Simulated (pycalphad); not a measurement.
Source of the numbers: pycalphad with the COST 507 light-alloy database (1999); pressure 1 atm. The database dates from 1999; later assessments differ in places, in temperatures and in the compounds included. Diffusion is slow at the low end, where real alloys seldom reach equilibrium.

**Question.** How does the equilibrium phase assembly of Ti-2.701Nb (wt.%) change on cooling from 2850 K to 500 K?

**Answer.** 
```
T (K)      phases above     phases below
------  ---------------  ---------------
1943.1           LIQUID  BCC_A2 + LIQUID
1942.9  BCC_A2 + LIQUID           BCC_A2
1129.2           BCC_A2  BCC_A2 + HCP_A3
1035.2  BCC_A2 + HCP_A3           HCP_A3
789.7            HCP_A3  BCC_A2 + HCP_A3
```
Changes were sought between steps of 50 K, so a narrower field can be missed.

BCC_A2 is bcc; HCP_A3 is hcp.
